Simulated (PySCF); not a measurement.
Stepwise substitution at one centre (Ga N(CH3)2-I). Gas-phase values, no solvent. One relaxed conformer stands for each flexible species; it need not be the lowest. Strings in code marks are SMILES.

Level of theory: PBE-D3(BJ)/def2-TZVP // PBE0-D3(BJ)/def2-SVP run with PySCF. Excitations are Tamm–Dancoff values on a coarser integration grid. The basis has no diffuse functions, so Rydberg states are missing or too high.

```csv
species,HOMO (eV),LUMO (eV),T1 excitation (TDA) (eV),S1 oscillator strength,S1–T1 gap (TDA) (eV)
0 of 3 N(CH3)2 replaced by I,?,-0.50,3.89,0.000,0.21
"1 of 3 N(CH3)2 replaced by I (`C[N](C)[Ga]([I])[N](C)C` (C–N–Ga–I torsion -16°, I–Ga–N–C torsion 161°))",-4.87,-1.41,?,0.006,0.26
2 of 3 N(CH3)2 replaced by I,-5.54,?,?,0.001,0.28
3 of 3 N(CH3)2 replaced by I (`[I][Ga]([I])[I]`),-6.64,?,3.20,0.000,0.28
```

Q: What belongs in the gaps?

A: 
- 0 of 3 N(CH3)2 replaced by I, HOMO (eV): -4.52
- 1 of 3 N(CH3)2 replaced by I (`C[N](C)[Ga]([I])[N](C)C` (C–N–Ga–I torsion -16°, I–Ga–N–C torsion 161°)), T1 excitation (TDA) (eV): 3.32
- 2 of 3 N(CH3)2 replaced by I, LUMO (eV): -2.41
- 2 of 3 N(CH3)2 replaced by I, T1 excitation (TDA) (eV): 2.99
- 3 of 3 N(CH3)2 replaced by I (`[I][Ga]([I])[I]`), LUMO (eV): -3.31
